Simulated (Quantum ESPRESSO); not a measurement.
## Habitual settings against a tight run: SrCaMg6 (P1, 8 atoms in the cell)

Self-consistent single point.

```
CELL_PARAMETERS angstrom
      5.35104     0.00000     0.00000
      0.00000     3.66807     5.83545
      0.00000    -3.66807     5.83545
ATOMIC_POSITIONS crystal
  Sr 0.50089 0.60765 0.60616
  Ca 0.00219 0.89760 0.88889
  Mg 0.99964 0.37860 0.94342
  Mg 0.00292 0.93885 0.38505
  Mg 0.99705 0.40704 0.40522
  Mg 0.49942 0.12324 0.56120
  Mg 0.49662 0.55651 0.13427
  Mg 0.50127 0.09051 0.07579
```

Computed with LDA (PZ), GBRV 1.5 ultrasoft (LDA) pseudopotentials (plane waves; Quantum ESPRESSO 7.5).

Base settings: ecutwfc = 40 Ry; ecutrho = 200 Ry; occupations = smearing; smearing = cold; degauss = 0.0147 Ry; potentials = {Sr: sr_lda_v1.uspp.F.UPF, Ca: ca_lda_v1.uspp.F.UPF, Mg: mg_lda_v1.4.uspp.F.UPF}; K_POINTS = automatic 4 3 3 0 0 0; conv_thr = 1e-08 Ry.

Tight run (finer mesh or higher cutoff; not a proven limit): ecutwfc: 40 Ry → 56 Ry; ecutrho: 200 Ry → 280 Ry; conv_thr: 1e-08 Ry → 7.3e-11 Ry; K_POINTS: automatic 4 3 3 0 0 0 → automatic 6 5 5 0 0 0. It gave Fermi level (on the code's own zero) 5.03 eV; pressure -2.08 GPa; largest force (vector length) 0.224 eV/Å.

Quick runs, as changes from the base:
- A: the base itself
- B: ecutwfc: 40 Ry → 20 Ry; ecutrho: 200 Ry → 100 Ry; degauss: 0.0147 Ry → 0.0099958 Ry; conv_thr: 1e-08 Ry → 7.3e-06 Ry; K_POINTS: automatic 4 3 3 0 0 0 → automatic 4 4 4 1 1 1
- C: ecutwfc: 40 Ry → 24 Ry; ecutrho: 200 Ry → 120 Ry; smearing: cold → gauss; degauss: 0.0147 Ry → 0.019992 Ry; conv_thr: 1e-08 Ry → 7.3e-05 Ry; K_POINTS: automatic 4 3 3 0 0 0 → automatic 3 3 3 0 0 0

Energies are extrapolated to zero smearing width, which holds to low order in the width alone (under cold and Methfessel-Paxton smearing the free energy itself is taken).

Dashes: time of C, under 30 s.

The count of work is k-points × plane waves × bands × iterations; it is no time. Core times come from one kind of shared machine and are given to one figure; runs under 30 s give none.

The starting cell comes from a database of computed structures (which also holds hypothetical and non-ambient phases and stackings), without a prior relaxation at this level. Its atoms were displaced at random from the sites of space group no. 38.

| run | energy less tight (meV/atom) | pressure less tight (GPa) | largest miss in a force vector (eV/Å) | count of work / tight | core time / tight (rough) |
|---|---|---|---|---|---|
| A | 7.1 | -0.04 | 0.085 | 0.13 | 0.2 |
| B | 4677.9 | -119.69 | 0.039 | 0.053 | 0.06 |
| C | 1146.1 | -37.58 | 0.082 | 0.026 | – |

Among the runs at the tight run's level, the energy misses run from 7.1 to 4677.9 meV/atom.

Left out of this page: 3 runs of the series outside the window shown, repeating another row's setting, or not comparable.
